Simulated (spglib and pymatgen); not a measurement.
**Sr2Cu(OF)2 in I4/mmm**

Space group I4/mmm (No. 139); a = 4.0060 Å, b = 4.0060 Å, c = 12.9585 Å, α = 90.00°, β = 90.00°, γ = 90.00°

```tsv
atom	site	symmetry	x	y	z
Sr	4e	4mm	0.0000	0.0000	0.3655
Cu	2a	4/mmm	0.0000	0.0000	0.0000
O	4c	mmm.	0.0000	0.5000	0.0000
F	4d	-4m2	0.0000	0.5000	0.2500
```

Question: Do the factor-group analysis of the Γ-point phonons.

Answer: Point group 4/mmm, 7 atoms in the primitive cell, 21 modes. Γ = A1g + B1g + 2Eg + 4A2u + B2u + 5Eu. Acoustic: A2u + Eu. IR active: 3A2u + 4Eu. Raman active: A1g + B1g + 2Eg. Silent: B2u. (Labels as in phonopy's character tables, standard setting.)

Coordinates from mp-1025280 of the Materials Project (computed, not measured). By spglib and pymatgen, symprec 0.01 Å.
